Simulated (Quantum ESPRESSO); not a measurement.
Quantum ESPRESSO 7.5 runs on several systems. Levels: (1) DFT, PBE, plane waves, PseudoDojo 0.5 standard norm-conserving PBE (local tails restored to the Coulomb form); (2) DFT, PBE, plane waves, SSSP 1.1.2 efficiency PBE. Common settings: task = scf, tprnfor = true, tstress = false, diagonalization = david (default), mixing_mode = plain (default), mixing_beta = 0.7 (default), mixing_ndim = 8 (default).

One run each, counts alone.

| no. | system | kind | level | k_points | ecutwfc | ecutrho | occupations | k-points computed | bands | electrons | layout | SCF iterations |
|---|---|---|---|---|---|---|---|---|---|---|---|---|
| 1 | fcc Cu with 2 Al on Cu sites (Al2Cu6), unrelaxed at the host's lattice constant, 8 atoms | metal, bulk | (1) | 3×3×3 | 92 Ry | 368 Ry | smearing | 8 | 72 | 120 | 8 ranks | 12 |
| 2 | Au(111) slab of 5 layers, 1x1 (Au5), unrelaxed, 5 atoms | metal, slab or sheet | (1) | 5×5×1 | 76 Ry | 304 Ry | smearing | 5 | 58 | 95 | 8 ranks | 11 |
| 3 | graphene sheet, 1x1, atoms displaced, 2 atoms | group-14 elements, slab or sheet | (1) | 16×16×1 | 82 Ry | 328 Ry | smearing | 130 | 8 | 8 | 8 ranks | 7 |
| 4 | zinc-blende GaAs with 3 In on Ga sites, atoms displaced (In3As8Ga5), unrelaxed at the host's lattice constant, 16 atoms | compound, bulk | (2) | 2×2×2 | 45 Ry | 360 Ry | smearing | 8 | 86 | 144 | 8 ranks | 14 |
| 5 | hBN sheet, 2x2, atoms displaced (B4N4), 8 atoms | compound, slab or sheet | (2) | 3×3×1 | 45 Ry | 360 Ry | fixed | 5 | 16 | 32 | 8 ranks | 15 |
| 6 | diamond-structure Si with 1 Ge on Si sites, atoms displaced (Si15Ge), unrelaxed at the host's lattice constant, 16 atoms | group-14 elements, bulk | (1) | 2×2×2 | 78 Ry | 312 Ry | smearing | 8 | 44 | 74 | 8 ranks | 10 |
| 7 | rock-salt NiO (type II order), antiferromagnetic, 4 atoms, spin-polarised from an antiferromagnetic start (nspin = 2, starting_magnetization ±0.2 on Ni) | compound, bulk, spin-polarised | (1) | 5×5×5 | 98 Ry | 392 Ry | smearing | 19 | 29 | 48 | 8 ranks | 11 |

Changes, each made alone in every run:
A. mixing_mode: plain (default) → local-TF; mixing_beta: 0.7 (default) → 0.2
B. mixing_mode: plain (default) → TF

**Question.** Predict, system by system, whether each change lowers, keeps or raises the SCF iterations (bar: a quarter, and three at the least).

**Answer.** 
- A helps for no system and costs for 2, 3, 4, 5, 6, 7; within the bar: 1.
- B helps for no system and costs for 2, 3, 5; within the bar: 1, 4, 6, 7.

```json
[
 {"no.": "1", "before": "12", "A (ratio)": "14 (1.2)", "B (ratio)": "11 (0.92)"},
 {"no.": "2", "before": "11", "A (ratio)": "15 (1.4)", "B (ratio)": "21 (1.9)"},
 {"no.": "3", "before": "7", "A (ratio)": "13 (1.9)", "B (ratio)": "13 (1.9)"},
 {"no.": "4", "before": "14", "A (ratio)": "29 (2.1)", "B (ratio)": "16 (1.1)"},
 {"no.": "5", "before": "15", "A (ratio)": "27 (1.8)", "B (ratio)": "29 (1.9)"},
 {"no.": "6", "before": "10", "A (ratio)": "13 (1.3)", "B (ratio)": "9 (0.90)"},
 {"no.": "7", "before": "11", "A (ratio)": "14 (1.3)", "B (ratio)": "11 (1.0)"}
]
```

Pairs with a ratio agree in their result (bars such as 1.0 meV/atom in energy).
